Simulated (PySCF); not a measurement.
A homologous series of growing length: n-germane fluoro/fluoro. All species are isolated molecules in the gas phase. One relaxed conformer stands for each flexible species; it need not be the lowest. Strings in code marks are SMILES.

The four lowest singlet excitations (Tamm–Dancoff). Level of theory: PBE0-D3(BJ)/def2-TZVP // PBE-D3(BJ)/def2-SVP run with PySCF. Excitations are Tamm–Dancoff values on a coarser integration grid. The basis has no diffuse functions, so Rydberg states are missing or too high.

```json
[
 {"state": "S1", "energy (eV)": "5.15", "wavelength (nm)": "241", "oscillator strength": "2.024"},
 {"state": "S2", "energy (eV)": "5.79", "wavelength (nm)": "214", "oscillator strength": "0.000"},
 {"state": "S3", "energy (eV)": "6.00", "wavelength (nm)": "207", "oscillator strength": "0.008"},
 {"state": "S4", "energy (eV)": "6.18", "wavelength (nm)": "201", "oscillator strength": "0.125"}
]
```

**Question.** Say which member gives these states.
(A) `[F][GeH2][GeH2][GeH2][GeH2][GeH2][GeH2][GeH2][F]`
(B) `[F][GeH2][GeH2][GeH2][GeH2][GeH2][F]`
(C) `[F][GeH2][GeH2][GeH2][GeH2][GeH2][GeH2][F]`
(D) `[F][GeH2][GeH2][GeH2][GeH2][GeH2][GeH2][GeH2][GeH2][F]`

**Answer.** A, `[F][GeH2][GeH2][GeH2][GeH2][GeH2][GeH2][GeH2][F]`
